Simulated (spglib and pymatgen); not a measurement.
Simulated powder pattern, Cu Kα1, λ = 1.54056 Å (kinematic, ideal powder, no thermal factors, no anomalous dispersion; the 14 strongest lines at most, above 1 %, up to 2θ = 90°):

```
2θ (°)  I/Imax (%)
------  ----------
28.81           23
32.30          9.4
35.48          100
38.43           14
41.19           61
43.82           16
48.73           16
59.67           29
63.70          7.5
67.59           12
71.38           24
73.24          9.9
80.53          9.6
82.32          7.0
```

Q: To which candidate does the pattern belong?
(A) Yb4Sb6Rh7, Im-3m (No. 229), a = b = c = 8.7582 Å, α = β = γ = 90.00°
(B) YbCuSb, P6₃mc (No. 186), a = b = 4.5066 Å, c = 7.4550 Å, α = β = 90.00°, γ = 120.00°
(C) YbCuSb, P6₃/mmc (No. 194), a = b = 4.4541 Å, c = 7.9840 Å, α = β = 90.00°, γ = 120.00°
(D) Yb2CdSb2, Cmc2₁ (No. 36), a = 4.6582 Å, b = 17.5208 Å, c = 7.2606 Å, α = β = γ = 90.00°

A: A, Yb4Sb6Rh7, Im-3m (No. 229), a = b = c = 8.7582 Å, α = β = γ = 90.00°

Other candidates: YbCuSb, DFT-relaxed, Materials Project mp-11701; YbCuSb, DFT-relaxed, Materials Project mp-9439; Yb2CdSb2, DFT-relaxed, Materials Project mp-569106.

Structure: Materials Project mp-569590, relaxed with DFT. By spglib and pymatgen, symprec 0.01 Å.
